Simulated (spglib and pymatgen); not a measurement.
Space group P-3m1 (No. 164); a = 7.792 Å, b = 7.792 Å, c = 9.321 Å, α = 90.00°, β = 90.00°, γ = 120.00°

```
atom  site  symmetry       x       y       z
----  ----  --------  ------  ------  ------
Sb      2d       3m.  0.3333  0.6667  0.1868
Br      3e     .2/m.  0.0000  0.5000  0.0000
Br      6i       .m.  0.1740  0.3480  0.3292
```

Q: Decompose the zone-centre vibrations into irreducible representations and say which are IR or Raman active.

A: Point group -3m, 11 atoms in the primitive cell, 33 modes. Γ = 3A1g + A2g + 4Eg + 2A1u + 5A2u + 7Eu. Acoustic: A2u + Eu. IR active: 4A2u + 6Eu. Raman active: 3A1g + 4Eg. Silent: A2g + 2A1u. (Labels as in phonopy's character tables, standard setting.)

Structure: Materials Project mp-1103073, relaxed with DFT. Worked out with spglib and pymatgen to 0.01 Å.
